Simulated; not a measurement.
Reaction (SMILES): N[Si](Br)(Br)Br -> Br[Si](Br)Br + [NH2] (NH2) (the N-Si bond at the site shown breaks; other sites are not compared here)
Structures are relaxed separately at B3LYP-D3(BJ)/def2-TZVP, one conformer each, not searched for the lowest.

Property: bond dissociation energy (electronic energy difference), in kcal/mol. Cores are frozen in the correlated levels unless marked. Open shells are spin-unrestricted. Spin-orbit coupling is left out. Frozen are the shells of the preceding noble gas and the d and f shells that filled before the atom's block. Non-relativistic. Basis-set limits of correlation are two-point, X^-3; Hartree-Fock from the larger set.

CCSD(T)/CBS(def2-TZVPPD,def2-QZVPPD) gives 110.5 kcal/mol.

Question: Another calculation gave 101.6 kcal/mol. Which level was it?
A. B2PLYP/def2-TZVPD
B. LC-wPBE/def2-TZVPD
C. r2SCAN0/def2-TZVPD
D. revPBE/def2-TZVPD

Answer: C, r2SCAN0/def2-TZVPD. The others give 94.0 (revPBE), 107.4 (LC-wPBE), 104.4 (B2PLYP) kcal/mol.
